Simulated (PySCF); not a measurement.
Gas-phase reaction: 2 P + 2 H2O → HPO2 + PH3

Computed with PySCF and rigid-rotor harmonic-oscillator thermochemistry at 1 bar. † marks an energy on the PBE0/def2-TZVP geometry and frequencies; other levels use their own. 6-31G* has spherical d functions here. Open shells (unrestricted): P (multiplicity 4); the rest are closed-shell singlets. HPO2: computed as isolated molecules; such fragments, hydroxides, amides, oligomers or adducts are transient or little studied in the gas.

PBE0/def2-QZVP† gives ΔH°(298 K) = -603 kJ.

What do LDA/def2-TZVP†, ωB97X-V/def2-TZVP†, HF/6-31G* give?

LDA/def2-TZVP†: -782 kJ; ωB97X-V/def2-TZVP†: -673 kJ; HF/6-31G*: -266 kJ. For scale, ΔH°(298 K) is -603 kJ at this level, -665 kJ at ωB97M-V/def2-TZVP†, and runs from -938 to -266 kJ over the 20 levels computed.
